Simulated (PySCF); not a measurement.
Gas-phase reaction: GeSe + 2 Ge₂H₆ = H₂Se + 5 GeH₂

Method: PySCF energies plus ideal-gas RRHO corrections (1 bar). † marks an energy on the PBE0/def2-TZVP geometry and frequencies; other levels use their own. CCSD(T) freezes the core. 6-31G* has spherical d functions here. All species are closed-shell singlets. B3LYP is the form with VWN-RPA correlation. Ge, Se: all electrons, no relativistic terms. GeH₂: computed as isolated molecules; such fragments, hydroxides, amides, oligomers or adducts are transient or little studied in the gas. CCSD(T) isn't extrapolated to the basis-set limit.

```
level                ΔH°(298 K), kJ
-------------------  --------------
B3LYP/6-31G*                    780
B3LYP/def2-TZVP†                784
CCSD(T)/def2-TZVPP†      (withheld)
HF/6-31G*                (withheld)
M06-2X/def2-TZVP†        (withheld)
PBE/def2-TZVP†                  855
PBE0/def2-QZVP†                 877
PBE0/def2-TZVP                  880
r2SCAN/def2-TZVP†        (withheld)
ωB97X-V/def2-TZVP†              865
```

Complete the blanks.


- CCSD(T)/def2-TZVPP†, ΔH°(298 K), kJ: 882
- HF/6-31G*, ΔH°(298 K), kJ: 755
- M06-2X/def2-TZVP†, ΔH°(298 K), kJ: 826
- r2SCAN/def2-TZVP†, ΔH°(298 K), kJ: 924
